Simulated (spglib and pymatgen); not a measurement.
Total pair distribution g(r) of the ideal crystal, all pairs weighted alike, broadened by a Gaussian of σ = 0.08 Å:

(r (Å), g(r)): (2.1, 0.00); (2.2, 0.08); (2.3, 0.62); (2.4, 1.77); (2.5, 2.59); (2.6, 3.23); (2.7, 3.17); (2.8, 1.49); (2.9, 0.32); (3.0, 0.49); (3.1, 1.71); (3.2, 2.40); (3.3, 1.30); (3.4, 0.67); (3.5, 0.54); (3.6, 0.34); (3.7, 0.52); (3.8, 0.56); (3.9, 0.46); (4.0, 0.55); (4.1, 0.85); (4.2, 0.97); (4.3, 1.07); (4.4, 1.01); (4.5, 1.06); (4.6, 1.16); (4.7, 1.06); (4.8, 1.34); (4.9, 1.06); (5.0, 0.73); (5.1, 1.04); (5.2, 1.65); (5.3, 1.22); (5.4, 0.54); (5.5, 0.31); (5.6, 0.36); (5.7, 1.10); (5.8, 2.25); (5.9, 1.65); (6.0, 0.78)

Problem. To which candidate does the pair distribution belong?
(A) Y6CoI10, P-1 (No. 2), a = 7.6635 Å, b = 9.5393 Å, c = 9.6613 Å, α = 107.45°, β = 97.05°, γ = 104.70°
(B) Y(CoB)4, P4₂/nmc, origin choice 1 (No. 137), a = b = 4.9989 Å, c = 6.9797 Å, α = β = γ = 90.00°
(C) Y3(Co2Sn)4, P6₃mc (No. 186), a = b = 8.9247 Å, c = 7.4484 Å, α = β = 90.00°, γ = 120.00°
(D) LiYSn, P6₃mc (No. 186), a = b = 9.3227 Å, c = 7.3896 Å, α = β = 90.00°, γ = 120.00°

Solution. C, Y3(Co2Sn)4, P6₃mc (No. 186), a = b = 8.9247 Å, c = 7.4484 Å, α = β = 90.00°, γ = 120.00°

Other candidates: Y6CoI10, DFT-relaxed, Materials Project mp-1106074; Y(CoB)4, DFT-relaxed, Materials Project mp-1105964; LiYSn, DFT-relaxed, Materials Project mp-504790.

Coordinates from mp-22379 of the Materials Project (computed, not measured). By spglib and pymatgen, symprec 0.01 Å.
